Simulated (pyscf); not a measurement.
PySCF, gas phase, ωB97X-D3(BJ)/def2-SVP geometries. Correlated levels are frozen-core, on RHF or UHF. ΔMP2 is the change of the MP2 total energy from the triple- to the quadruple-zeta basis.

SMILES: [F][SbH2]
```xyz
4

F      0.6257     2.0920    -0.1237
Sb     0.8652     0.2229    -0.5974
H      0.4507    -0.3782     0.9539
H     -0.7484    -0.0031    -1.1310
```

Question: How much does it cost (ΔH, 298 K, CCSD(T)/def2-TZVPP + ΔMP2(QZVPP)) to split `[F][SbH2]` at its F–Sb bond into F• + SbH₂•?

Answer: F–Sb to F• + SbH₂•: 100.7 kcal/mol. The CCSD(T) − MP2 part came from the unnamed code, without density fitting, on the same reference. The frozen core leaves the outer d or s,p core shells of the metals and heavy elements correlated in the MP2 and CC values, and def2-TZVPP describes them poorly, which can shift differences by a few kcal/mol. Left out: the spin-orbit lowering of F. Elements past Kr carry the def2 core potentials, without spin-orbit coupling.
